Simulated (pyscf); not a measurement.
H₃C–CH=C=O (SMILES CC=C=O) → H₂C=CH–CH=O (SMILES C=CC=O) (hydrogen shift; singlet surface; C–H broken, C–H formed). Optimised with ωB97X-D3(BJ)/def2-SVP in PySCF. MP2 and CC: frozen core, UHF for open shells. ΔMP2 is the change of the MP2 total energy from the triple- to the quadruple-zeta basis. Energies in eV from the reactant's lowest minimum found.

```
level                             barrier  reaction energy
--------------------------------  -------  ---------------
ωB97X-D3(BJ)/def2-TZVP               3.38            +0.07
ωB97M-D3(BJ)/def2-TZVP                [?]            +0.07
HF/def2-TZVP                         3.98            -0.07
MP2/def2-QZVPP                       3.28            +0.07
CCSD/def2-TZVPP                      3.45            -0.02
CCSD(T)/def2-TZVPP                   3.26            -0.01
CCSD(T)/def2-TZVPP + ΔMP2(QZVPP)      [?]              [?]
```

**Question.** Fill in the missing entries.

**Answer.** 
- ωB97M-D3(BJ)/def2-TZVP, barrier: 3.31
- CCSD(T)/def2-TZVPP + ΔMP2(QZVPP), barrier: 3.24
- CCSD(T)/def2-TZVPP + ΔMP2(QZVPP), reaction energy: -0.03

One saddle was located; it need not be the lowest between these sides. The CCSD(T) − MP2 part came from the unnamed code, without density fitting, on the same reference.
